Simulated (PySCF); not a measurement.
Gas-phase reaction: 2 GaCl3 + 3 I2 ⇌ 2 GaI3 + 3 Cl2

Computed with PySCF and rigid-rotor harmonic-oscillator thermochemistry at 1 bar. † marks an energy on the PBE0/def2-TZVP geometry and frequencies; other levels use their own. MP2 freezes the core. All species are closed-shell singlets. I: scalar-relativistic def2 core potential, no spin-orbit coupling. Ga: all electrons, no relativistic terms. MP2 isn't extrapolated to the basis-set limit.

MP2/def2-TZVPP† gives ΔH°(298 K) = 404 kJ.

Question: What do LDA/def2-TZVP†, PBE/def2-SVP, r2SCAN/def2-TZVP† give?

Answer: LDA/def2-TZVP†: 380 kJ; PBE/def2-SVP: 435 kJ; r2SCAN/def2-TZVP†: 427 kJ. For scale, ΔH°(298 K) is 404 kJ at this level, 423 kJ at ωB97M-V/def2-TZVP†, and runs from 359 to 482 kJ over the 18 levels computed.
